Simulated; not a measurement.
Band structure of a sheet of TiTe (4 atoms in the cell).

```yaml
crystal:
  lattice:
    - [4.78907, 0.00000, 0.00000]
    - [0.00000, 4.78907, 0.00000]
    - [0.00000, 0.00000, 16.85800]
  atoms:
    - { symbol: Ti, position: [0.50000, 0.00000, 0.58477] }
    - { symbol: Ti, position: [0.00000, 0.50000, 0.41523] }
    - { symbol: Te, position: [0.00000, 0.00000, 0.50000] }
    - { symbol: Te, position: [0.50000, 0.50000, 0.50000] }
```

Method of the run: PBE (plane waves, PAW).

Settings: basis.ecutwfc = 420 eV; kpoints.mp_grid.grid = 5 5 1; hamiltonian.xc = pbe; hamiltonian.pseudopotentials = {kind: paw} (the program's default PAW files); scf.occupations.method = fermi_dirac; scf.occupations.width = 0.1 eV; kpoints.band_path.path = [[0.5, 0.5, 0.0], [0.0, 0.0, 0.0], [0.0, 0.5, 0.0], [0.5, 0.5, 0.0]]; kpoints.band_path.npoints = 6.

The starting cell was generated: these elements placed on a structure prototype, without a prior relaxation; it need not be a known phase or ordering of this composition. Spin-orbit coupling is off. Spin polarisation is off, so a magnetic state, if there is one, cannot be reached.

Levels in eV from the Fermi level, bands 25 to 32:
```tsv
point	25	26	27	28	29	30	31	32
M	-1.10	-1.10	-0.18	-0.18	0.09	0.09	0.14	0.14
Γ	-1.19	-1.19	-0.33	-0.30	-0.14	0.11	0.35	0.98
X	-3.31	-3.31	-0.14	-0.14	0.19	0.19	0.21	0.21
```

Bands cross the Fermi level along this path, so the cell is metallic at this level.

Keys are those of the program.
